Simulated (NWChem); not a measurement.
System meant: C₂H₃ClO₂Si; SMILES C=C1O[SiH](Cl)O1

Input file for NWChem:

```
start job
memory heap 200 mb stack 900 mb global 1100 mb
geometry units angstroms noautoz
  C     -0.614111     2.774260     0.000000
  C     -0.126746     1.540802     0.000000
  O      0.189240     0.752174    -1.087099
  Si     0.672594    -0.450482     0.000000
  Cl    -0.459732    -2.136769     0.000000
  O      0.189240     0.752174     1.087099
  H     -0.812621     3.273510    -0.946633
  H     -0.812621     3.273510     0.946633
  H      2.096019    -0.827332     0.000000
end
basis spherical
  C library def2-svp
  O library def2-svp
  Si library def2-svp
  Cl library def2-svp
  H library def2-svp
end
dft
  odft
  mult 2
  xc xpbe96 cpbe96
  iterations 150
  mulliken
end
task dft energy
```

End of the output:

```
 Summary of "ao basis" -> "" (spherical)
 ------------------------------------------------------------------------------
       Tag                 Description            Shells   Functions and Types
 ---------------- ------------------------------  ------  ---------------------
 C                          def2-svp                 6       14   3s2p1d
 O                          def2-svp                 6       14   3s2p1d
 Si                         def2-svp                 8       18   4s3p1d
 Cl                         def2-svp                 8       18   4s3p1d
 H                          def2-svp                 3        5   2s1p

  pbe96 is a nonlocal functional; adding pw91lda local functional.

                                 NWChem DFT Module
                                 -----------------

 Summary of "ao basis" -> "ao basis" (spherical)
 ------------------------------------------------------------------------------
       Tag                 Description            Shells   Functions and Types
 ---------------- ------------------------------  ------  ---------------------
 C                          def2-svp                 6       14   3s2p1d
 O                          def2-svp                 6       14   3s2p1d
 Si                         def2-svp                 8       18   4s3p1d
 Cl                         def2-svp                 8       18   4s3p1d
 H                          def2-svp                 3        5   2s1p

      Symmetry analysis of basis
      --------------------------

        a'         69
        a"         38

  number of electrons :                   62
  multiplicity        :                    2
 ------------------------------------------------------------------------
  no. of electrons and multiplicity not compatible                  62
 ------------------------------------------------------------------------
 ------------------------------------------------------------------------
  current input line :
    28: task dft energy
 ------------------------------------------------------------------------
 ------------------------------------------------------------------------
 There is an error in the input file
 ------------------------------------------------------------------------
 For more information see the NWChem manual at https://nwchemgit.github.io

0: no. of electrons and multiplicity not compatible:Received an Error in Communication
```

Task: What is wrong, and how is it mended?

Result: The program refused the input. Cause: the multiplicity doesn't fit the number of electrons (an even count wants an odd multiplicity, and the reverse). This input runs:
```
start job
memory heap 200 mb stack 900 mb global 1100 mb
geometry units angstroms noautoz
  C     -0.614111     2.774260     0.000000
  C     -0.126746     1.540802     0.000000
  O      0.189240     0.752174    -1.087099
  Si     0.672594    -0.450482     0.000000
  Cl    -0.459732    -2.136769     0.000000
  O      0.189240     0.752174     1.087099
  H     -0.812621     3.273510    -0.946633
  H     -0.812621     3.273510     0.946633
  H      2.096019    -0.827332     0.000000
end
basis spherical
  C library def2-svp
  O library def2-svp
  Si library def2-svp
  Cl library def2-svp
  H library def2-svp
end
dft
  xc xpbe96 cpbe96
  iterations 150
  mulliken
end
task dft energy
```
It converges to -977.23330 Ha (PBE/def2-SVP).
